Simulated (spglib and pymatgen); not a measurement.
Simulated powder pattern, Cu Kα1, λ = 1.54056 Å (kinematic, ideal powder, no thermal factors, no anomalous dispersion; the 14 strongest lines at most, above 1 %, up to 2θ = 90°):

```tsv
2θ (°)	I/Imax (%)
16.60	24
18.76	75
25.15	100
32.80	36
33.55	26
33.88	27
38.72	18
41.77	23
47.63	16
54.10	20
55.12	16
58.55	29
69.20	12
75.34	12
```

Problem. Pick the candidate that matches the pattern.
A) Li6ZnO4, P4₂/nmc, origin choice 1 (No. 137), a = b = 6.4790 Å, c = 4.6069 Å, α = β = γ = 90.00°
B) LaCoO3, Pnma (No. 62), a = 5.4674 Å, b = 7.8097 Å, c = 5.5501 Å, α = β = γ = 90.00°
C) Li8CoO6, P6₃cm (No. 185), a = b = 5.4569 Å, c = 10.6741 Å, α = β = 90.00°, γ = 120.00°
D) Li5AuO4, Fddd, origin choice 1 (No. 70), a = 5.8612 Å, b = 7.2973 Å, c = 18.8163 Å, α = β = γ = 90.00°

Solution. C, Li8CoO6, P6₃cm (No. 185), a = b = 5.4569 Å, c = 10.6741 Å, α = β = 90.00°, γ = 120.00°

Other candidates: Li6ZnO4, DFT-relaxed, Materials Project mp-14495; Li5AuO4, DFT-relaxed, Materials Project mp-757242; LaCoO3, DFT-relaxed, Materials Project mp-1185232.

Coordinates from mp-27920 of the Materials Project (computed, not measured). (spglib and pymatgen; tolerance 0.01 Å.)
